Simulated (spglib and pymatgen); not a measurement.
## PrGa structure problem

```cif
data_Ga4Pr4
_chemical_formula_sum 'Pr4 Ga4'
_space_group_name_H-M_alt 'Cmcm'
_space_group_IT_number 63
_space_group_name_Hall '-C 2c 2'
_cell_length_a 4.52307
_cell_length_b 11.33888
_cell_length_c 4.20313
_cell_angle_alpha 90.000
_cell_angle_beta 90.000
_cell_angle_gamma 90.000
loop_
_atom_site_label
_atom_site_type_symbol
_atom_site_symmetry_multiplicity
_atom_site_Wyckoff_symbol
_atom_site_fract_x
_atom_site_fract_y
_atom_site_fract_z
_atom_site_occupancy
Pr1 Pr 4 c 0.00000 0.13886 0.75000 1
Ga1 Ga 4 c 0.00000 0.56885 0.25000 1
```

Task: Which lines does a powder of this crystal give with neutron radiation (λ = 1.5401 Å)?

Result: Simulated powder pattern, neutron, λ = 1.5401 Å (kinematic, ideal powder, no thermal factors, coherent scattering alone; the 30 strongest lines at most, above 1 %, up to 2θ = 90°):

```
2θ (°)  I/Imax (%)       hkl
------  ----------  --------
15.61           24     (020)
21.12           23     (110)
30.04           75     (111)
30.79           29     (130)
31.52           12     (040)
37.64          100     (131)
38.25           43     (041)
39.81           37     (200)
42.99           32     (002)
48.37           10     (112)
51.64          9.9     (240)
53.07           19     (061)
53.81           22     (132)
56.40           44     (241)
60.03           37     (202)
60.66           36     (170)
66.30           20     (311)
68.35           26     (261)
69.39           13     (242)
70.81           18     (113)
70.85           36     (331)
75.24           33     (133)
75.63           15     (043)
77.20           52     (172)
82.72           12     (332)
85.84           12     (400)
86.34           10     (063)
88.49           22     (370)
89.06           25     (243)
89.40           15  (0 10 1)
```

The structure is the DFT-relaxed one (GGA, GGA+U or r2SCAN) of Materials Project entry mp-11404. By spglib and pymatgen, symprec 0.01 Å.
